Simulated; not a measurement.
# Residual resistivity of an alloy: Cu(111) with 4 layers of random Cu-Mo, 2x2, part 2 of 2

How strongly does chemical disorder scatter in Cu(111) with 4 layers of random Cu-Mo, 2x2?

unnamed code; plane-wave DFT, PBE, PAW files; ballistic transport by layer matching (Landauer), zero bias; PAW set soft_1.

So far. Step 3 (With 8 alloy layers): Over the solved energies the transmission per spin lies between 0.816 and 0.889, out of 3.21 channels of the lead on average (up to 3.21). The log calls the step of a lead's potential too much.

## 4. With 12 alloy layers

In 12 layers a share of 0.5 of the sites is given to Mo at random. A fresh draw is used; the growth of the resistance with length is what counts.

System of this step: Cu(111) with 12 layers of random Cu-Mo, 2x2. The cell holds 72 atoms: 48 Cu and 24 Mo. Its edges and angles: a = 5.112 Å, b = 5.112 Å, c = 37.568 Å, α = 90.0°, β = 90.0°, γ = 120.0°. It derives from Cu. Regions: lead, 24 atoms (24 Cu); scattering region, 48 atoms (24 Mo and 24 Cu). The structure is stacked along c, and the current runs across the ab planes.

input.yaml reads:

```yaml
crystal:
  lattice:
    - [5.1123254594, 0.0, 0.0]
    - [-2.5561627297, 4.4274037203, 0.0]
    - [0.0, 0.0, 37.567766324]
  atoms:
    - { symbol: Cu, position: [0.0, 0.0, 0.0277777778] }
    - { symbol: Cu, position: [0.0, 0.5, 0.0277777778] }
    - { symbol: Cu, position: [0.5, 0.0, 0.0277777778] }
    - { symbol: Cu, position: [0.5, 0.5, 0.0277777778] }
    - { symbol: Cu, position: [0.1666666667, 0.3333333333, 0.0833333333] }
    - { symbol: Cu, position: [0.1666666667, 0.8333333333, 0.0833333333] }
    - { symbol: Cu, position: [0.6666666667, 0.3333333333, 0.0833333333] }
    - { symbol: Cu, position: [0.6666666667, 0.8333333333, 0.0833333333] }
    - { symbol: Cu, position: [0.3333333333, 0.1666666667, 0.1388888889] }
    - { symbol: Cu, position: [0.3333333333, 0.6666666667, 0.1388888889] }
    - { symbol: Cu, position: [0.8333333333, 0.1666666667, 0.1388888889] }
    - { symbol: Cu, position: [0.8333333333, 0.6666666667, 0.1388888889] }
    - { symbol: Mo, position: [0.0, 0.0, 0.1944444444] }
    - { symbol: Cu, position: [0.0, 0.5, 0.1944444444] }
    - { symbol: Mo, position: [0.5, 0.0, 0.1944444444] }
    - { symbol: Mo, position: [0.5, 0.5, 0.1944444444] }
    - { symbol: Mo, position: [0.1666666667, 0.3333333333, 0.25] }
    - { symbol: Cu, position: [0.1666666667, 0.8333333333, 0.25] }
    - { symbol: Mo, position: [0.6666666667, 0.3333333333, 0.25] }
    - { symbol: Cu, position: [0.6666666667, 0.8333333333, 0.25] }
    - { symbol: Cu, position: [0.3333333333, 0.1666666667, 0.3055555556] }
    - { symbol: Cu, position: [0.3333333333, 0.6666666667, 0.3055555556] }
    - { symbol: Cu, position: [0.8333333333, 0.1666666667, 0.3055555556] }
    - { symbol: Cu, position: [0.8333333333, 0.6666666667, 0.3055555556] }
    - { symbol: Mo, position: [0.0, 0.0, 0.3611111111] }
    - { symbol: Mo, position: [0.0, 0.5, 0.3611111111] }
    - { symbol: Cu, position: [0.5, 0.0, 0.3611111111] }
    - { symbol: Cu, position: [0.5, 0.5, 0.3611111111] }
    - { symbol: Mo, position: [0.1666666667, 0.3333333333, 0.4166666667] }
    - { symbol: Mo, position: [0.1666666667, 0.8333333333, 0.4166666667] }
    - { symbol: Cu, position: [0.6666666667, 0.3333333333, 0.4166666667] }
    - { symbol: Cu, position: [0.6666666667, 0.8333333333, 0.4166666667] }
    - { symbol: Mo, position: [0.3333333333, 0.1666666667, 0.4722222222] }
    - { symbol: Mo, position: [0.3333333333, 0.6666666667, 0.4722222222] }
    - { symbol: Mo, position: [0.8333333333, 0.1666666667, 0.4722222222] }
    - { symbol: Mo, position: [0.8333333333, 0.6666666667, 0.4722222222] }
    - { symbol: Cu, position: [0.0, 0.0, 0.5277777778] }
    - { symbol: Mo, position: [0.0, 0.5, 0.5277777778] }
    - { symbol: Cu, position: [0.5, 0.0, 0.5277777778] }
    - { symbol: Mo, position: [0.5, 0.5, 0.5277777778] }
    - { symbol: Mo, position: [0.1666666667, 0.3333333333, 0.5833333333] }
    - { symbol: Mo, position: [0.1666666667, 0.8333333333, 0.5833333333] }
    - { symbol: Mo, position: [0.6666666667, 0.3333333333, 0.5833333333] }
    - { symbol: Cu, position: [0.6666666667, 0.8333333333, 0.5833333333] }
    - { symbol: Cu, position: [0.3333333333, 0.1666666667, 0.6388888889] }
    - { symbol: Cu, position: [0.3333333333, 0.6666666667, 0.6388888889] }
    - { symbol: Cu, position: [0.8333333333, 0.1666666667, 0.6388888889] }
    - { symbol: Mo, position: [0.8333333333, 0.6666666667, 0.6388888889] }
    - { symbol: Cu, position: [0.0, 0.0, 0.6944444444] }
    - { symbol: Cu, position: [0.0, 0.5, 0.6944444444] }
    - { symbol: Cu, position: [0.5, 0.0, 0.6944444444] }
    - { symbol: Cu, position: [0.5, 0.5, 0.6944444444] }
    - { symbol: Cu, position: [0.1666666667, 0.3333333333, 0.75] }
    - { symbol: Mo, position: [0.1666666667, 0.8333333333, 0.75] }
    - { symbol: Mo, position: [0.6666666667, 0.3333333333, 0.75] }
    - { symbol: Mo, position: [0.6666666667, 0.8333333333, 0.75] }
    - { symbol: Cu, position: [0.3333333333, 0.1666666667, 0.8055555556] }
    - { symbol: Cu, position: [0.3333333333, 0.6666666667, 0.8055555556] }
    - { symbol: Mo, position: [0.8333333333, 0.1666666667, 0.8055555556] }
    - { symbol: Mo, position: [0.8333333333, 0.6666666667, 0.8055555556] }
    - { symbol: Cu, position: [0.0, 0.0, 0.8611111111] }
    - { symbol: Cu, position: [0.0, 0.5, 0.8611111111] }
    - { symbol: Cu, position: [0.5, 0.0, 0.8611111111] }
    - { symbol: Cu, position: [0.5, 0.5, 0.8611111111] }
    - { symbol: Cu, position: [0.1666666667, 0.3333333333, 0.9166666667] }
    - { symbol: Cu, position: [0.1666666667, 0.8333333333, 0.9166666667] }
    - { symbol: Cu, position: [0.6666666667, 0.3333333333, 0.9166666667] }
    - { symbol: Cu, position: [0.6666666667, 0.8333333333, 0.9166666667] }
    - { symbol: Cu, position: [0.3333333333, 0.1666666667, 0.9722222222] }
    - { symbol: Cu, position: [0.3333333333, 0.6666666667, 0.9722222222] }
    - { symbol: Cu, position: [0.8333333333, 0.1666666667, 0.9722222222] }
    - { symbol: Cu, position: [0.8333333333, 0.6666666667, 0.9722222222] }
kpoints:
  mp_grid: { grid: [5, 5, 1] }
hamiltonian:
  xc: pbe
  pseudopotentials: { kind: paw, paw: { folder: soft_1 } }
scf:
  occupations: { method: fermi_dirac, width: 0.1 }
output:
  transmission:
    leads: [[0, 4]]
    kmesh: [10, 10]
    e_range: [-0.05, 0.05]
    de: 0.05
  write_potential: true
  write_density: true
  volumetric_format: npy
```

Run with:

```
$ dft run input.yaml --threads 4 --pin off --max-ram 15360MiB --backend cpu --events-out ev --progress --plain --runs-dir out
```

Numbers of over 12 decimals in the logs are rounded to 6 here.

What it wrote:

```text
[...]
Crystal: 72 atoms, lattice volume = 850.321 Å³
Basis set: ecut = 420 eV, 16727 PW (Γ)
Bands: 749, of which v1, the nominal top of the filled ones, is band 624 counted from 1 (623 counted from 0)
Symmetry: 1 space group operations
[...]
k-points: 13 of 25 (time reversal used)
[...]
SCF iter   1: F=—  HF=-436983.170326 eV  |F-HF|=—  |Δ(HF+E_count)|=         —  Δρ=2.68e-1  dr2=3.61e3  ethr=3.10e-3  ⟨swp⟩=4.0  Hψ=28507  notcnv=0  defer=231
[...]
SCF iter  19: F=-436923.160120 eV  HF=-436923.160120 eV  |F-HF|=1.08e-8  |Δ(HF+E_count)|=   2.68e-9  Δρ=4.74e-7  dr2=1.09e-8  ethr=8.01e-12  ⟨swp⟩=2.0  Hψ=17875  notcnv=0
SCF 1 converged in 19 iterations: F = -436923.160120 eV  dr2 = 1.09e-8
[...]
transmission: 330 of 3276 steps passed
transmission: 656 of 3276 steps passed
[...]
transmission: 3276 of 3276 steps passed
SCF converged after 19 iterations
Free energy (F): -436923.160120 eV
[...]
Internal energy: -436921.836735 eV  (E = F + TS)
E sigma→0 (E₀):  -436922.498427 eV
Entropy (-TS):   -1.323385 eV (-18.380 meV/atom)
Fermi energy:    20.568336 eV
[...]
--- Band table (eV; the first three rows and the last of 13) ---
  k-point 0: bands = [... 620 lower, 20.8458, 20.8517, 20.9589, 20.9892, 21.0191, 21.0560, 21.1334, 21.1977, ... 121 higher]
  k-point 1: bands = [... 620 lower, 20.5539, 20.5891, 20.6566, 20.6936, 20.7634, 20.8055, 20.8357, 20.9252, ... 121 higher]
  k-point 2: bands = [... 620 lower, 20.3129, 20.3454, 20.3671, 20.4082, 20.4391, 20.4959, 20.5599, 20.6256, ... 121 higher]
  k-point 12: bands = [... 620 lower, 20.4113, 20.4415, 20.4847, 20.5777, 20.6593, 20.7010, 20.7239, 20.7726, ... 121 higher]
--- Transmission ---
  basis      : 199 plane waves across, 63 finite elements along
  points     : 52, standing for a mesh of 10 x 10
[...]
channels       : 3.210000e0 a spin
[...]
junction   : crystal 0 to crystal 0, 0.70 to 36.18 Å
    transmission   : 6.900249e-1 a spin
[...]
```

The job ended after 16 min (4 threads of Intel Xeon Platinum 8488C (Sapphire Rapids), shared host; peak memory 8.9 GiB).

This step gave:

- free energy: -436923.1601 eV
- energy at zero smearing: -436922.4984 eV
- Fermi energy: 20.57 eV
- transmission per spin nearest the Fermi level: 0.6900
- step of the lead's potential: 14.1 meV

Per spin. The transmission, zone mean by energy, zero at the Fermi level:

| energy (eV) | transmission, zone mean |
| --- | --- |
| -0.0500 | 0.677 |
| 0.0000 | 0.690 |
| 0.0500 | 0.728 |

Over the solved energies the transmission per spin lies between 0.677 and 0.728, out of 3.21 channels of the lead on average (up to 3.21).

## 5. Resistance against length

This step: plane-wave DFT, PBE, PAW files; ballistic transport by layer matching (Landauer), zero bias; residual resistivity from the slope of the area resistance, atoms on the host's lattice; PAW set soft_1.

This step gave:

```
resistivity           : 105.2 µΩ cm
intercept             : 0.6769 fΩ m²
scatter about the fit : 0.05632 fΩ m²
```

Resistance, by row:

| run | length (Å) | T | channels N | RA (fΩ m²) |
| --- | --- | --- | --- | --- |
| n4 | 8.348 | 1.204 | 3.21 | 1.515 |
| n8 | 16.7 | 0.8534 | 3.21 | 2.513 |
| n12 | 25.05 | 0.6985 | 3.21 | 3.272 |

The area resistance by length of the alloy:

| length of the alloy (Å) | area resistance (fΩ m²) |
| --- | --- |
| 8.35 | 1.52 |
| 16.70 | 2.51 |
| 25.05 | 3.27 |

The area resistance goes from 1.5 to 3.3 fΩ m² between 8.3 and 25.0 Å, a slope of 105 µΩ cm.

By hand from the end points: (3.272 − 1.515) fΩ m² / (25.05 − 8.35) Å = 105 µΩ cm, since 1 fΩ m² per Å is 1000 µΩ cm.

## 6. What came out

| Property | Result |
| --- | --- |
| resistivity from the slope | 105 µΩ cm |
| area resistance over 8.35 Å | 1.52 fΩ m² |
| area resistance over 16.7 Å | 2.51 fΩ m² |
| area resistance over 25.0 Å | 3.27 fΩ m² |

What this shows: The slope gives 105 µΩ cm. The points scatter by 0.056 fΩ m² about the line, with one random draw a length in a 2x2 cell, so the slope is a rough value. Read with a model of isotropic scattering on a spherical Fermi surface and the lead's 1.1×10¹⁵ S/m², this slope means a mean free path near 6.5 Å (a rough figure, since the alloy's own channel count differs); over these lengths the model's slope is within 3 % of its bulk resistivity. The atoms sit on the host's lattice, so scattering by size misfit is left out. With 50 % of Mo, whose own structure is another, this is a hypothetical phase. A lead's potential steps by up to 28 meV from period to period, which the log calls too much, so longer leads could move the result.

[Logs are printed without paths, hosts, clocks, repeated set-up lines and the standing remarks that a program may print on its own settings, such as how far it seeks lower states.]

[Hosts, paths, dates, database ids (printed as entryN), source tags and the programs' standing remarks are cut or masked in the printed files.]
